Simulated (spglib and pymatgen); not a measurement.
Space group Pm-3m (No. 221); a = 10.1544 Å, b = 10.1544 Å, c = 10.1544 Å, α = 90.00°, β = 90.00°, γ = 90.00°

```tsv
atom	site	symmetry	x	y	z
K	3d	4/mm.m	0.0000	0.0000	0.5000
Hg	8g	.3m	0.1526	0.1526	0.1526
Hg	12i	m.m2	0.0000	0.3445	0.3445
Hg	12j	m.m2	0.2663	0.2663	0.5000
Hg	1b	m-3m	0.5000	0.5000	0.5000
```

### Question
Decompose the zone-centre vibrations into irreducible representations and say which are IR or Raman active.

### Answer
Point group m-3m, 36 atoms in the primitive cell, 108 modes. Γ = 3A1g + 2A2g + 5Eg + 5T1g + 6T2g + 3A2u + 3Eu + 11T1u + 6T2u. Acoustic: T1u. IR active: 10T1u. Raman active: 3A1g + 5Eg + 6T2g. Silent: 2A2g + 5T1g + 3A2u + 3Eu + 6T2u. (Labels as in phonopy's character tables, standard setting.)

Structure: Materials Project mp-11952, relaxed with DFT. By spglib and pymatgen, symprec 0.01 Å.
